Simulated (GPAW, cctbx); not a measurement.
## (BeTe)3(CuBr)3: what bonding does to one electron reflection, worked out

(BeTe)3(CuBr)3, Pmm2 (no. 25), a = 4.0178 Å, b = 4.0854 Å, c = 17.1860 Å, α = 90.00°, β = 90.00°, γ = 90.00°.

| atom | mult. | x | y | z |
| --- | --- | --- | --- | --- |
| Te1 | 1 | 1/2 | 0 | 0.0812 |
| Te2 | 1 | 0 | 1/2 | 0.2448 |
| Te3 | 1 | 1/2 | 0 | 0.4074 |
| Br1 | 1 | 0 | 1/2 | 0.5898 |
| Br2 | 1 | 1/2 | 0 | 0.7587 |
| Br3 | 1 | 0 | 1/2 | 0.9288 |
| Cu1 | 1 | 1/2 | 1/2 | 0.4910 |
| Cu2 | 1 | 0 | 0 | 0.6647 |
| Cu3 | 1 | 1/2 | 1/2 | 0.8347 |
| Be1 | 1 | 0 | 0 | 0.0037 |
| Be2 | 1 | 1/2 | 1/2 | 0.1658 |
| Be3 | 1 | 0 | 0 | 0.3291 |

The cell is a (BeTe)3(CuBr)3 superlattice along [001] of the zinc-blende type, started at the mean lattice constant and relaxed freely, with no substrate.

A DFT run (GPAW, PBE, 450 eV, 6×6×2 k-points (along the axes of the calculation cell), Fermi–Dirac width 0.1 eV) gives the static X-ray structure factor of 100 as 38.750 e for the conventional cell; superposed free atoms give 38.695 e. **Problem.** Find the Fourier component V of the crystal potential and the two-beam extinction distance at 200 kV in both cases.

## 1. Geometry

The cell volume is Ω = 282.10 Å³ and d(100) = 4.0178 Å, so g = 1/d = 0.2489 Å⁻¹.

## 2. The nuclei

Electrons feel nuclei as well as electrons, so the nuclear charges are summed with the same phases.

Phase sums Σ exp(2πi h·x), turned so that the total is real and positive: Te +1.000, Br -1.000, Cu +1.000, Be -1.000. Then F_Z = 52 × (+1.000) + 35 × (-1.000) + 29 × (+1.000) + 4 × (-1.000) = 42.00 e. The electron term has the same sign for this reflection.

## 3. Mott–Bethe

Poisson's equation, term by term, gives V = (e/4πε₀)(F_Z − F)/(πΩg²), with e/4πε₀ = 14.3996 V Å.

The prefactor is 14.3996 × 4.0178²/(π × 282.10) = 0.26229 V per electron. Free atoms: (42.00 − 38.695) × 0.26229 = 0.867 V. Crystal: (42.00 − 38.750) × 0.26229 = 0.852 V. F changes by +0.14 % and V by -1.7 %: the same 0.05 e is measured against F_Z − F = 3.3 e in place of F = 38.7 e.

## 4. Extinction distance

In the two-beam case ξ = 1/(λU) with U = 2γm₀eV/h², that is ξ = 150.41 V Å²/(γλV).

At 200 kV, λ = 0.02508 Å and γ = 1.3914. Free atoms: ξ = 4972 Å. Crystal: ξ = 5057 Å. The thickness fringes go as sin²(πt/ξ), so the two patterns slip by a quarter of a period when t|1/ξ₁ − 1/ξ₀| = 1/4, at t ≈ 7470 nm, thicker than usual samples. Thermal motion, absorption and many-beam coupling, left out here, change a real pattern.

## 5. Answer

V(100) is 0.85 V against 0.87 V, and ξ is 5057 against 4972 Å. Limits: static atoms, two beams; no Hubbard U on Cu.

Measured cost of the runs behind these results (BeCuTeBr), on shared hosts:

| program | run | level | atoms | k-mesh | cutoff | hardware | wall time |
| --- | --- | --- | --- | --- | --- | --- | --- |
| GPAW | relaxation | PBE | 12 | 6×6×2 | 570 eV | 4 MPI ranks of Intel Xeon Platinum 8488C (Sapphire Rapids) | 22 min |
| GPAW | SCF and density | PBE | 12 | 6×6×2 | 450 eV | 4 MPI ranks of Intel Xeon Platinum 8488C (Sapphire Rapids) | 48 s |
| cctbx | structure factors | – | – | – | – | 1 thread of Intel Xeon Platinum 8488C (Sapphire Rapids) | 0.35 s |

Each time is that of one step. Some steps read the files of earlier runs, which need not all be listed here.
